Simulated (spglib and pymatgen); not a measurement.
**CaC2: one structure**

Space group P-1 (No. 2); a = 3.856 Å, b = 3.972 Å, c = 7.263 Å, α = 81.47°, β = 86.77°, γ = 62.41°

```
atom  site  symmetry       x       y       z
----  ----  --------  ------  ------  ------
Ca      2i         1  0.7744  0.0194  0.2475
C       2i         1  0.1315  0.4005  0.0602
C       2i         1  0.5518  0.3656  0.5660
```

**Question.** Treat the ions as point charges Ca +2, C -1: what are the Madelung potentials and the lattice sum per formula unit?

**Answer.** Ewald energy -22.95 eV per CaC2 (-2215 kJ/mol). Potentials: Ca (2i) -17.65 V, C (2i at 0.131, 0.401, 0.060) 5.35 V, C (2i at 0.552, 0.366, 0.566) 5.25 V (zero of potential: the cell average). This is the point-charge term alone, without repulsion, polarisation or covalency.

Structure: Materials Project mp-642822, relaxed with DFT. Worked out with spglib and pymatgen to 0.01 Å.
